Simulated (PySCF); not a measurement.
Constitutional and geometric isomers with formula C5H4. Gas-phase values, no solvent. Strings in code marks are SMILES.

Computed with PBE0-D3(BJ)/def2-TZVP (PySCF). 

| species | HOMO (eV) | HOMO–LUMO gap (eV) | dipole moment (D) |
|---|---|---|---|
| `C#CC1C=C1` | -7.21 | 6.93 | … |
| `C#CC=C=C` | -7.04 | 6.29 | 0.77 |
| `C(=C)=C=C=C` | … | 5.60 | 0.00 |
| `C#CCC#C` | -7.78 | 8.36 | 0.56 |
| `C#CC1=CC1` | … | 5.85 | … |
| `C#CC#CC` | -7.16 | 6.73 | 1.35 |

Some entries are withheld; supply them.


- `C#CC1C=C1`, dipole moment (D): 1.23
- `C(=C)=C=C=C`, HOMO (eV): -6.99
- `C#CC1=CC1`, HOMO (eV): -6.98
- `C#CC1=CC1`, dipole moment (D): 0.35
